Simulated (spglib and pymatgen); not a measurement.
**Ti$_{2}$Co$_{3}$Sn$_{2}$: a form to analyse**

This cell was written in a non-standard basis with a shifted origin.

```
CELL_PARAMETERS angstrom
      2.77936     1.88436    -2.57791
      2.75860     5.65625     3.63276
      1.09052     0.28211     8.33381
ATOMIC_POSITIONS crystal
  Co 0.67839 0.05612 0.08438
  Co 0.67839 0.55798 0.33531
  Co 0.67839 0.54607 0.82936
  Sn 0.67839 0.31046 0.21155
  Sn 0.67839 0.29261 0.70263
  Ti 0.67839 0.79809 0.95537
  Ti 0.67839 0.81081 0.46173
```

Find the space group, the conventional cell and the occupied Wyckoff positions.

Trigonal, point group 3m, Pearson symbol hR7; the primitive cell holds 7 atoms. Sites, in one of the equivalent choices of origin:

Space group R3m, hexagonal axes (No. 160); a = 4.233 Å, b = 4.233 Å, c = 20.529 Å, α = 90.00°, β = 90.00°, γ = 120.00°

```
atom  site  symmetry       x       y       z
----  ----  --------  ------  ------  ------
Ti      3a        3m  0.0000  0.0000  0.2462
Ti      3a        3m  0.0000  0.0000  0.7525
Co      3a        3m  0.0000  0.0000  0.8785
Co      3a        3m  0.0000  0.0000  0.3726
Co      3a        3m  0.0000  0.0000  0.6235
Sn      3a        3m  0.0000  0.0000  0.0053
Sn      3a        3m  0.0000  0.0000  0.4964
```

Coordinates from mp-1217124 of the Materials Project (computed, not measured). By spglib and pymatgen, symprec 0.01 Å.
